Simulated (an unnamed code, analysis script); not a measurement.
## Collinear and non-collinear states of LiCuO2: cost of one run

unnamed code; unnamed-code DFT on spinors from a typed pattern of moment directions; PBE+U, PAW JTH. The cell holds 16 atoms.

The input, input.yaml:

```yaml
crystal:
  lattice:
    - [1.4842307826, -2.5707631255, -5.09045]
    - [1.4842307826, -2.5707631255, 5.09045]
    - [-5.9369231302, 0.0, 0.0]
  atoms:
    - { symbol: Li, position: [0.2017625, 0.7982375, 0.5] }
    - { symbol: Li, position: [0.7017625, 0.2982375, 0.5] }
    - { symbol: Li, position: [0.2017625, 0.7982375, 0.0] }
[... 7 atom lines left out ...]
    - { symbol: O, position: [0.933451835, 0.733214835, 0.666666665] }
    - { symbol: O, position: [0.433451835, 0.233214835, 0.666666665] }
    - { symbol: O, position: [0.3873475, 0.6126525, 0.5] }
    - { symbol: O, position: [0.8873475, 0.1126525, 0.5] }
    - { symbol: O, position: [0.3873475, 0.6126525, 0.0] }
    - { symbol: O, position: [0.8873475, 0.1126525, 0.0] }
kpoints:
  mp_grid: { grid: [3, 3, 3] }
hamiltonian:
  xc: pbe
  pseudopotentials: { kind: paw, source: jth }
  hubbard: { sites: [{ species: Cu, l: d, u_eff: 6.0 }] }
scf:
  occupations: { method: cold, width: 0.02 }
  max_iter: 120
  convergence: { dr2_threshold: 1.0e-08 }
  lower_state_search: "off"
basis:
  ecutwfc: 1380.0
magnetization:
  noncollinear: true
```

Launch:

```
$ dft run input.yaml --threads 2 --pin off --max-ram 4096MiB --backend cpu --events-out ev --progress --plain --runs-dir out
```

For reference, a run of the same kind (16 atoms, 10 k-points, 168 bands, 18,017 plane waves and two-component spinors; 23 SCF cycles) took 10 min and 3.7 GiB on the same hardware.

Q: Estimate wall time and peak memory on 2 threads of Arm Neoverse N1, shared host.

A cutoff of 1380 eV is a sphere of radius 19.0 Å⁻¹, so a cell of 155 Å³ holds about V·G³/6π² = 18,086 plane waves. Symmetry cuts the 3×3×3 mesh from 27 to 14 points. The run has 14 k-points, 168 bands, 18,017 plane waves and two-component spinors. Taking the work of a cycle as k-points × spins × bands × plane waves, that is 1.4 times the reference, or 14 min at the reference's 23 cycles. The run needed 70 SCF cycles, which makes it about 42 min. One copy of the wavefunctions takes 1.3 GiB at 16 bytes a coefficient, against 0.9 GiB in the reference; grids, projectors and work arrays come on top. Measured: about 55 min, with a peak of 3.9 GiB. The run took longer than this simple count says.

[Logs and program files are shortened in this print: banners, set-up blocks, solver, clock and traceback lines can be left out without a mark of their own.]

[Logs are printed without paths, hosts, clocks, repeated set-up lines and the standing remarks that a program may print on its own settings, such as how far it seeks lower states.]

[Hosts, paths, dates, database ids (printed as entryN), source tags and the programs' standing remarks are cut or masked in the printed files.]
